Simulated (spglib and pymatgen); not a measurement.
Space group P6₃/mcm (No. 193); a = 8.499 Å, b = 8.499 Å, c = 6.773 Å, α = 90.00°, β = 90.00°, γ = 120.00°

| atom | site | symmetry | x | y | z |
|---|---|---|---|---|---|
| Ca | 4d | 3.2 | 0.3333 | 0.6667 | 0.0000 |
| Ca | 6g | m2m | 0.2539 | 0.2539 | 0.2500 |
| As | 6g | m2m | 0.6108 | 0.6108 | 0.2500 |

**Question.** Describe the stacking of atomic layers parallel to (001) and the surface mesh of an ideal cut.

**Answer.** Surface mesh 8.499 Å × 8.499 Å, angle 120.0°, area 62.55 Å². The stacking repeats (up to a lateral shift) every 6.773 Å. Layers (atoms within 0.1 Å grouped), per mesh:

| layer | height (Å) | atoms | gap to next (Å) |
|---|---|---|---|
| 1 | 0.00 | As3 Ca3 | 1.69 |
| 2 | 1.69 | Ca2 | 1.69 |
| 3 | 3.39 | As3 Ca3 | 1.69 |
| 4 | 5.08 | Ca2 | 1.69 |

The structure is the DFT-relaxed one (GGA, GGA+U or r2SCAN) of Materials Project entry mp-10047. Worked out with spglib and pymatgen to 0.01 Å.
